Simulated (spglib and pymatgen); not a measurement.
Rb2ScInCl6 in Fm-3m

Space group Fm-3m (No. 225); a = b = c = 10.9367 Å, α = β = γ = 90.00°

```tsv
atom	site	symmetry	x	y	z
Rb	8c	-43m	0.2500	0.2500	0.2500
Sc	4a	m-3m	0.0000	0.0000	0.0000
In	4b	m-3m	0.5000	0.5000	0.5000
Cl	24e	4m.m	0.0000	0.0000	0.2275
```

Question: How many optical modes are there at Γ, of which symmetry, and which show in IR and Raman spectra?

Answer: Point group m-3m, 10 atoms in the primitive cell, 30 modes. Γ = A1g + Eg + T1g + 2T2g + 5T1u + T2u. Acoustic: T1u. IR active: 4T1u. Raman active: A1g + Eg + 2T2g. Silent: T1g + T2u. (Labels as in phonopy's character tables, standard setting.)

Coordinates from mp-1114049 of the Materials Project (computed, not measured). By spglib and pymatgen, symprec 0.01 Å.
